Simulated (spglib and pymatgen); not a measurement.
PtAu: one structure

A powder of PtAu is hexagonal.

Simulated powder pattern, Cu Kα1, λ = 1.54056 Å (kinematic, ideal powder, no thermal factors, no anomalous dispersion; the 18 strongest lines at most, above 1 %, up to 2θ = 90°):

```csv
2θ (°),I/Imax (%)
37.05,23
37.14,30
41.64,100
53.47,16
66.78,17
70.02,22
78.92,2.7
78.97,22
79.13,3.6
81.86,15
```

Task: Index the lines and give the lattice centring and cell parameters.

Result: Centring P, a = b = 2.7991 Å, c = 4.8373 Å, α = β = 90.00°, γ = 120.00°. Lines: 37.05° (1 0 -1 0), 37.14° (0002), 41.64° (1 0 -1 1), 53.47° (1 0 -1 2), 66.78° (1 1 -2 0), 70.02° (1 0 -1 3), 78.92° (2 0 -2 0), 78.97° (1 1 -2 2), 79.13° (0004), 81.86° (2 0 -2 1). The structure behind the pattern has space group P-6m2 (No. 187); the lines alone need not fix it.

Structure: Materials Project mp-1186779, relaxed with DFT. Analysis: spglib and pymatgen, 0.01 Å.
